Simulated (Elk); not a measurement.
A self-consistent single point of InP (P1, 2 atoms in the cell) with Elk.

Computed with PBE, all-electron FP-LAPW, Elk's shipped species files, APW+lo basis with extra local orbitals (Elk).

```
InP
1.0
    0.00000     2.95198     2.95198
    2.95198     0.00000     2.95198
    2.95198     2.95198     0.00000
In P
1 1
Cartesian
 -0.00311  -0.00544  -0.00621
  1.47910   1.48143   1.48220
```

Reference input (self-consistent single point, DFT, PBE, all-electron FP-LAPW, Elk's shipped species files, APW+lo basis with extra local orbitals): xctype = 20; rgkmax = 7.5; stype = 3; swidth = 0.00183747 Ha; ngridk = 8 8 8; tforce = true; gmaxvr = 18 1/bohr; lmaxapw = 10; lmaxo = 8; nxlo = 2; lorbcnd = true; lradstp = 2. This run's input differs from it in these lines:

```diff
@@ -63,3 +63,3 @@
 ngridk
-  8 8 8
+  4 4 4
```

Output (repeated stretches shortened):

```
│ Self-consistent loop started │
│ Loop number : 1 │
 total energy                :     -6227.79445762
│ Loop number : 2 │
 total energy                :     -6227.84552125
RMS change in Kohn-Sham potential (target) :   0.2759015087     (  0.1000000000E-05)
Absolute change in total energy (target)   :   0.5106363464E-01 (  0.1000000000E-03)
│ Loop number : 3 │
 total energy                :     -6227.61252250
RMS change in Kohn-Sham potential (target) :   0.2576577531     (  0.1000000000E-05)
Absolute change in total energy (target)   :   0.2202328411     (  0.1000000000E-03)
│ Loop number : 4 │
   [... lines left out ...]
Absolute change in total energy (target)   :   0.5288321308E-03 (  0.1000000000E-03)
│ Loop number : 13 │
 total energy                :     -6225.40697005
RMS change in Kohn-Sham potential (target) :   0.5203160294E-06 (  0.1000000000E-05)
Absolute change in total energy (target)   :   0.1654081771E-03 (  0.1000000000E-03)
│ Loop number : 14 │
 total energy                :     -6225.40691686
RMS change in Kohn-Sham potential (target) :   0.7492247476E-07 (  0.1000000000E-05)
Absolute change in total energy (target)   :   0.9454582232E-04 (  0.1000000000E-03)
Convergence targets achieved

│ Loop number : 15 │

Energies :
 Fermi                       :     0.181836891044
 total energy                :     -6225.40691610

Density of states at Fermi energy :   0.2059548007
 (states/Hartree/unit cell)

Estimated indirect band gap :   0.1968429323E-01
 from k-point      1 to k-point      1
Estimated direct band gap   :   0.1968429323E-01
 at k-point      1

Charges :
 core                        :    40.00000000
 valence                     :    24.00000000
 interstitial                :    3.982617817
 muffin-tins (core leakage)
  species :    1 (In)
   atom    1                 :    47.05773964     (  0.3121016464E-03)
  species :    2 (P)
   atom    1                 :    12.95964255     (  0.6752677528E-03)
 total in muffin-tins        :    60.01738218
   [... lines left out ...]
   total force               :     0.00090926    0.00162364    0.00186633
   total magnitude           :     0.00263555
 species :    2 (P)
  atom :    1
   Hellmann-Feynman          :    -0.00337886   -0.00585818   -0.00668757
   IBS                       :     0.00246960    0.00423454    0.00482124
   total force               :    -0.00090926   -0.00162364   -0.00186633
   total magnitude           :     0.00263555
```

The run converged in 15 iterations. The count includes the last loop, which Elk runs after its targets are met. Against the reference run the free energy goes up by 53.3 meV/atom, the largest force moves little (0.134 to 0.136 eV/Å) and the gap on the mesh goes from 0.550 to 0.536 eV.

The starting cell comes from a database of computed structures (which also holds hypothetical and non-ambient phases and stackings), without a prior relaxation at this level. Its atoms were displaced at random from the sites of space group no. 216. Values depend on the basis (sphere radii, cutoffs, local orbitals), which need not be converged.

Cost on one core of a shared machine: roughly 2 min.
